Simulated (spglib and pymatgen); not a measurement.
## Er₂(B₂Rh₃)₃: a form to analyse

A powder of Er2(B2Rh3)3 is hexagonal.

Simulated powder pattern, Cu Kα, λ = 1.54184 Å (kinematic, ideal powder, no thermal factors, no anomalous dispersion; the 18 strongest lines at most, above 1 %, up to 2θ = 90°):

```json
[
 {"2θ (°)": "20.84", "I/Imax (%)": "6.4"},
 {"2θ (°)": "27.97", "I/Imax (%)": "22"},
 {"2θ (°)": "31.48", "I/Imax (%)": "14"},
 {"2θ (°)": "36.74", "I/Imax (%)": "39"},
 {"2θ (°)": "37.41", "I/Imax (%)": "100"},
 {"2θ (°)": "38.71", "I/Imax (%)": "9.6"},
 {"2θ (°)": "43.21", "I/Imax (%)": "6.1"},
 {"2θ (°)": "45.69", "I/Imax (%)": "26"},
 {"2θ (°)": "49.67", "I/Imax (%)": "27"},
 {"2θ (°)": "54.93", "I/Imax (%)": "7.0"},
 {"2θ (°)": "60.47", "I/Imax (%)": "18"},
 {"2θ (°)": "67.04", "I/Imax (%)": "8.0"},
 {"2θ (°)": "67.48", "I/Imax (%)": "19"},
 {"2θ (°)": "76.36", "I/Imax (%)": "6.0"},
 {"2θ (°)": "78.14", "I/Imax (%)": "13"},
 {"2θ (°)": "79.38", "I/Imax (%)": "8.1"},
 {"2θ (°)": "79.79", "I/Imax (%)": "11"},
 {"2θ (°)": "88.28", "I/Imax (%)": "5.1"}
]
```

### Question
Assign Miller indices and find the cell.

### Answer
Centring P, a = b = 5.5517 Å, c = 8.5252 Å, α = β = 90.00°, γ = 120.00°. Lines: 20.84° (0002), 27.97° (1 0 -1 2), 31.48° (0003), 36.74° (1 0 -1 3), 37.41° (2 0 -2 0), 38.71° (1 1 -2 2), 43.21° (2 0 -2 2), 45.69° (1 1 -2 3), 49.67° (2 0 -2 3), 54.93° (2 1 -3 2), 60.47° (2 1 -3 3), 67.04° (3 0 -3 3), 67.48° (2 2 -4 0), 76.36° (2 2 -4 3), 78.14° (2 0 -2 6), 79.38° (3 1 -4 3), 79.79° (4 0 -4 0), 88.28° (4 0 -4 3). The structure behind the pattern has space group P6/mmm (No. 191); the lines alone need not fix it.

Structure: Materials Project mp-1225103, relaxed with DFT. (spglib and pymatgen; tolerance 0.01 Å.)
